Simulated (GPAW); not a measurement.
# Several settings converged on TiB2 (P6mm, 3 atoms in the cell)

```yaml
crystal:
  lattice:
    - [1.50743, -2.61094, 0.00000]
    - [1.50743, 2.61094, 0.00000]
    - [0.00000, 0.00000, 3.21385]
  atoms:
    - { symbol: Ti, position: [0.00000, 0.00000, 0.01556] }
    - { symbol: B, position: [0.33333, 0.66667, 0.50000] }
    - { symbol: B, position: [0.66667, 0.33333, 0.50000] }
```

Base method: PBE, GPAW PAW datasets PBE (gpaw-data 1.0.1) (plane waves; GPAW).

Base settings: mode = pw; ecut = 900 eV; xc = PBE; kpts = 6 6 5; mesh shift (steps) = 0 0 0; occupations.name = fermi-dirac; occupations.width = 0.1 eV; nbands = -7; convergence.forces = 0.001 eV/Å; symmetry.symmorphic = false.

The count of work is k-points × plane waves × bands × iterations; it is no time. Core times come from one kind of shared machine, to one figure; runs under 30 s give none.

**Shifted k-point meshes**

In this ladder: kpts_shift = 0.5 0.5 0.5.

| kpts | free energy less the last step's (meV/atom) | largest difference of a force vector from the last step's (eV/Å) | count of work / last |
|---|---|---|---|
| 2 2 2 | -125.76 | 0.069 | 0.0089 |
| 3 3 3 | 23.30 | 0.039 | 0.030 |
| 4 4 4 | -5.74 | 0.011 | 0.054 |
| 5 5 5 | -4.01 | 0.006 | 0.13 |
| 7 7 5 | -1.44 | 0.002 | 0.17 |
| 12 12 10 | 0.00 | 0.000 | 1.0 |

Coarsest kpts that holds the forces within 0.005 eV/Å of the last step, with all finer ones: 7 7 5, at 0.17 of the last step's count of work; the step before is off by 0.006 eV/Å.

Coarsest kpts that holds the free energy within 5 meV/atom of the last step, with all finer ones: 5 5 5, at 0.13 of the last step's count of work; the step before is off by 5.7 meV/atom.

**The width of Fermi-Dirac smearing**

In this ladder: kpts = 10 10 8.

Narrow widths need finer meshes than wide ones, so the last steps can hold mesh noise.

```csv
occupations.width,free energy less the last step's (meV/atom),energy extrapolated to zero width less the last step's (meV/atom)
1 eV,-449.68,98.32
0.5 eV,-77.82,18.59
0.3 eV,-21.49,2.52
0.1 eV,0.00,0.00
```

Widest occupations.width that holds the energy extrapolated to zero width within 2 meV/atom: not settled: the last two steps still differ by 2.5 meV/atom, over half the tolerance, so the ladder does not show it.

Widest occupations.width that holds the free energy within 5 meV/atom: not settled: the last two steps still differ by 21 meV/atom, over half the tolerance, so the ladder does not show it.

The extrapolation to zero width removes most of the smearing's effect on the energy.

**The mesh under tetrahedron occupations**

In this ladder: occupations.name = improved-tetrahedron-method; occupations.width = default.

```tsv
kpts	free energy less the last step's (meV/atom)	largest difference of a force vector from the last step's (eV/Å)	count of work / last	core time / last (rough)
5 5 4	8.74	0.016	0.030	–
7 7 5	9.06	0.032	0.048	–
8 8 7	-1.53	0.004	0.075	0.1
12 12 10	0.42	0.012	0.23	0.2
15 15 12	0.25	0.007	0.30	0.3
23 23 19	0.00	0.000	1.0	1
```

Coarsest kpts that holds the free energy within 5 meV/atom of the last step, with all finer ones: 8 8 7, at 0.075 of the last step's count of work and about 0.1 of the last step's time; the step before is off by 9.1 meV/atom.

Two neighbours can agree and both be off: 5 5 4 and 7 7 5 differ by 0.31 meV/atom in the free energy, yet lie about 9.1 meV/atom from the last step.

On the base run: the starting cell has typed, rounded lattice constants, without a prior relaxation at this level. Its lattice was rescaled by up to half a per cent. One atom was moved a little off its site on purpose. Spin polarisation is off. Without a gap this mesh is coarse (it stands for a supercell whose shortest vector is 16 Å).
